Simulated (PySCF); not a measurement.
Gas-phase reaction: InF + 2 InCl₂ = ClF + 3 InCl

Energies from PySCF (xtb for GFN2), thermal terms from the rigid-rotor harmonic-oscillator model, ideal gas at 1 bar. † marks an energy on the PBE0/def2-TZVP geometry and frequencies; other levels use their own. CCSD(T) freezes the core. Open shells (unrestricted): InCl₂ (multiplicity 2); the rest are closed-shell singlets. GFN2 has no spin-polarisation term. In: scalar-relativistic def2 core potential, no spin-orbit coupling. InCl₂: computed as isolated molecules; such fragments, hydroxides, amides, oligomers or adducts are transient or little studied in the gas. CCSD(T) isn't extrapolated to the basis-set limit.

```
level                ΔH°(298 K), kJ
-------------------  --------------
BLYP/def2-TZVP†                 [?]
CCSD(T)/def2-SVP†               219
CCSD(T)/def2-TZVPP†             [?]
GFN2-xTB                        187
PBE/def2-TZVP†                  [?]
PBE0/def2-QZVP†                 [?]
PBE0/def2-SVP†                  211
PBE0/def2-TZVP                  205
r2SCAN/def2-TZVP†               232
```

Problem. Fill in the missing entries.

Solution. 
- BLYP/def2-TZVP†, ΔH°(298 K), kJ: 157
- CCSD(T)/def2-TZVPP†, ΔH°(298 K), kJ: 195
- PBE/def2-TZVP†, ΔH°(298 K), kJ: 185
- PBE0/def2-QZVP†, ΔH°(298 K), kJ: 205
